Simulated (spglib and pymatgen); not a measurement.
This cell was written in a non-standard basis with a shifted origin.

```
EuSiPd
1.0
    4.15617     8.08367     0.50687
    2.23135    -0.46288   -10.91427
    1.28743     4.93699    -7.53957
Eu Pd Si
4 4 4
Cartesian
  4.67951   6.47945 -15.30364
  4.29177   7.48027  -7.83196
  5.06545   6.01361 -11.40828
  6.43283   9.27588 -13.14827
  4.84696   9.60486  -5.39128
  2.38435   3.51790 -10.75226
  2.27058   5.01645  -7.04238
  2.34879   3.95209  -3.18455
  2.73950   4.31181 -12.91981
  2.06865   3.34604  -5.42261
  5.78154   9.41099  -9.96261
  3.49235   4.55959  -8.97971
```

### Question
What is the symmetry of this crystal? Give space group, standard cell and sites.

### Answer
Cubic, point group 23, Pearson symbol cP12; the primitive cell holds 12 atoms. Sites, in one of the equivalent choices of origin:

Space group P2₁3 (No. 198); a = b = c = 6.437 Å, α = β = γ = 90.00°

| atom | site | symmetry | x | y | z |
|---|---|---|---|---|---|
| Eu | 4a | .3. | 0.6239 | 0.6239 | 0.6239 |
| Si | 4a | .3. | 0.3320 | 0.3320 | 0.3320 |
| Pd | 4a | .3. | 0.9131 | 0.9131 | 0.9131 |

The structure is the DFT-relaxed one (GGA, GGA+U or r2SCAN) of Materials Project entry mp-1102440. By spglib and pymatgen, symprec 0.01 Å.
